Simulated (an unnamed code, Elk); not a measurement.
An Elk input for a self-consistent single point of CuI (P1, 2 atoms in the cell) (DFT, PBE, all-electron FP-LAPW, Elk's shipped species files, APW+lo basis with extra local orbitals):

```
tasks
  0

xctype
  20

rgkmax
  7.5

gmaxvr
  16.0

nxlo
  2

lorbcnd
  .true.

rmtscf
  0.92

lmaxi
  3

swidth
  0.000367493

maxscl
  100

scale
  7.922556035

avec
    0.0000000000    0.7071067812    0.7071067812
    0.7071067812    0.0000000000    0.7071067812
    0.7071067812    0.7071067812    0.0000000000

atoms
  2
  'Cu.in'
  1
  0.0034750000  0.0012650000  0.0005600000    0.0 0.0 0.0
  'I.in'
  1
  0.2465250000  0.2487350000  0.2494400000    0.0 0.0 0.0

ngridk
  6 6 6
```

**Question.** Write the same calculation as an input for the unnamed code.

**Answer.** This is the input that was run; spellings and numerical settings could be chosen otherwise.

Input for the unnamed code:
```yaml
crystal:
  lattice:
    - [0.000000, 2.964500, 2.964500]
    - [2.964500, 0.000000, 2.964500]
    - [2.964500, 2.964500, 0.000000]
  atoms:
    - { symbol: Cu, position: [0.003475, 0.001265, 0.000560] }
    - { symbol: I, position: [0.246525, 0.248735, 0.249440] }
kpoints:
  mp_grid: { grid: [6, 6, 6] }
hamiltonian:
  xc: pbe
  pseudopotentials: { kind: paw }
scf:
  occupations: { method: fermi_dirac, width: 0.0007 Ry }
output:
  forces: true
  eigenvalues: true
  stress: true
```

Basis settings and potentials, where a program has them, do not carry over. This input uses DFT, PBE, plane waves, default PAW files. The width in Ry is rounded to four decimals.

The starting cell has typed, rounded lattice constants, without a prior relaxation at this level. Its atoms were displaced at random from the sites of space group no. 216. For this run, on top of that: lattice scaled by 0.98.
